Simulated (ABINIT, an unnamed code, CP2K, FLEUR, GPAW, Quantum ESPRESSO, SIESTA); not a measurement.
# InAs (P1, 2 atoms in the cell) computed with different codes at matched settings

Self-consistent single point.

```
InAs
1.0
    0.00000     3.05356     3.05356
    3.05356     0.00000     3.05356
    3.05356     3.05356     0.00000
In As
1 1
Direct
  0.75188   0.75550   0.74800
  0.99812   0.99450   0.00200
```

All programs got the same cell, k-point mesh and kind of occupations (in the unnamed code's words: kpoints.mp_grid.grid = 6 6 6; scf.occupations.method = gaussian; scf.occupations.width = 0.1 eV); potentials, basis and cutoffs are each program's usual ones.

```
code                                                                                                                                model  pressure (GPa)  largest force (eV/Å)  k-points           cutoff
----------------  -----------------------------------------------------------------------------------------------------------------------  --------------  --------------------  --------  ---------------
FLEUR                                                                        PBE, all-electron FLAPW (FLEUR), scalar-relativistic valence               –                 0.364       112  Kmax 4.5 1/bohr
SIESTA            GGA PBE, numerical atomic orbitals DZP, PseudoDojo PBE standard norm-conserving potentials (rewritten from UPF to PSML)            2.60                 0.346       132      grid 350 Ry
CP2K                                                              PBE, GPW, DZVP-MOLOPT-SR-GTH basis, GTH-PBE potentials (GTH_POTENTIALS)            2.86                 0.379       112      grid 500 Ry
GPAW                                                                                         PBE, GPAW PAW datasets PBE (gpaw-data 1.0.1)            1.85                 0.359       112           550 eV
unnamed                                                                                                                    PBE, PAW files            2.17                 0.358       112          default
ABINIT                                                           PBE, norm-conserving pseudopotentials (PseudoDojo nc-sr-05 PBE standard)            2.25                 0.360       112          1143 eV
Quantum ESPRESSO                                                                           PBE, GBRV 1.5 ultrasoft (PBE) pseudopotentials            1.77                 0.360       112            40 Ry
```

A dash marks a value that a program does not give, or that is left out as unsure.

The spread over the programs that give each value: pressure within 1.09 GPa; largest force within 0.033 eV/Å.

The starting cell comes from a database of computed structures (which also holds hypothetical and non-ambient phases and stackings), without a prior relaxation at this level. Its atoms were displaced at random from the sites of space group no. 216. On the unnamed code's run: A gap is left out here, as mesh or smearing make it unsure.

Why do the programs differ, and what cannot be compared?

Differences of this kind can come from the potentials, where these differ, and from what each basis and cutoff leave unconverged. The valence holds different numbers of electrons (FLEUR 28, SIESTA 28, CP2K 18, GPAW 18, the unnamed code 28, ABINIT 28, Quantum ESPRESSO 18). The zero of total energies and Fermi levels follows the potentials and each program's conventions, so they are not compared here. SIESTA and CP2K use small atom-centred bases, whose incompleteness enters pressures, forces and empty levels differently from a plane-wave cutoff. FLEUR treats all electrons, but the usual bases taken here (sphere radii, linearisation, local orbitals, empty states) were not tested for convergence, so the values are no reference for the others. The unnamed code's pressure is given at a fixed set of plane waves, as the other plane-wave codes print theirs. The programs reduce the same mesh by symmetry to different extents, which changes the work and not the result.

Left out of this page: Elk (not drawn, or without a comparable value).

Keys are those of the unnamed code.
